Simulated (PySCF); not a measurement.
Gas-phase reaction: 3 (CH3)2SiCl2 → 3 CH3SiHCl2 + C3H6 (propylene)

Energies from PySCF (xtb for GFN2), thermal terms from the rigid-rotor harmonic-oscillator model, ideal gas at 1 bar. † marks an energy on the PBE0/def2-TZVP geometry and frequencies; other levels use their own. MP2 and CCSD(T) freeze the core. All species are closed-shell singlets. MP2 isn't extrapolated to the basis-set limit; its ΔH°(298 K) is 239.9 kJ in def2-SVP and 259.1 kJ in def2-TZVPP. CCSD(T) isn't extrapolated to the basis-set limit. The harmonic model lacks anharmonicity and excited electronic states, which grow with temperature; levels with a mode under 35 cm⁻¹ are left out. Internal rotation in (CH3)2SiCl2, CH3SiHCl2, C3H6 (propylene) is treated as a harmonic vibration of one conformer, which makes the entropy rough.

| level | ΔE electronic, kJ | ΔH°(298 K), kJ | ΔS°(298 K), J/K | ΔG°(1600 K), kJ |
|---|---|---|---|---|
| CCSD(T)/def2-SVP† | 234 | 218 | 174 | -37 |
| GFN2-xTB | 45 | 21 | 157 | -215 |
| HF/def2-TZVP† | 211 | 194 | 174 | -61 |
| MP2/def2-TZVPP† | 276 | 259 | 174 | 4 |
| PBE/def2-TZVP† | 249 | 232 | 174 | -23 |
| LDA/def2-TZVP† | 293 | 276 | 174 | 22 |
ΔH° is lowest at GFN2-xTB and highest at LDA/def2-TZVP†. No reference value is set beside these.
